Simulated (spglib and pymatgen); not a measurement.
Rb$_{2}$PtF$_{6}$ structure problem

This cell was written in a non-standard basis with a shifted origin.

```yaml
crystal:
  lattice:
    - [-8.88753, 5.13122, 4.76580]
    - [8.88753, -5.13122, 0.00000]
    - [5.92502, 0.00000, 0.00000]
  atoms:
    - { symbol: F, position: [0.96291, 0.14740, 0.46612] }
    - { symbol: F, position: [0.40847, 0.91342, 0.50474] }
    - { symbol: F, position: [0.96291, 0.14740, 0.98543] }
    - { symbol: F, position: [0.40847, 0.91342, 0.98543] }
    - { symbol: F, position: [0.96291, 0.62809, 0.50474] }
    - { symbol: F, position: [0.40847, 0.43273, 0.46612] }
    - { symbol: Pt, position: [0.18569, 0.53041, 0.98543] }
    - { symbol: Rb, position: [0.89667, 0.57472, 0.98543] }
    - { symbol: Rb, position: [0.47471, 0.48610, 0.98543] }
```

Q: What is the symmetry of this crystal? Give space group, standard cell and sites.

A: Trigonal, point group -3m, Pearson symbol hP9; the primitive cell holds 9 atoms. Sites, in one of the equivalent choices of origin:

Space group P-3m1 (No. 164); a = b = 5.9250 Å, c = 4.7658 Å, α = β = 90.00°, γ = 120.00°

| atom | site | symmetry | x | y | z |
|---|---|---|---|---|---|
| Rb | 2d | 3m. | 0.6667 | 0.3333 | 0.2890 |
| Pt | 1a | -3m. | 0.0000 | 0.0000 | 0.0000 |
| F | 6i | .m. | 0.1602 | 0.3205 | 0.2228 |

The structure is the DFT-relaxed one (GGA, GGA+U or r2SCAN) of Materials Project entry mp-8192. By spglib and pymatgen, symprec 0.01 Å.
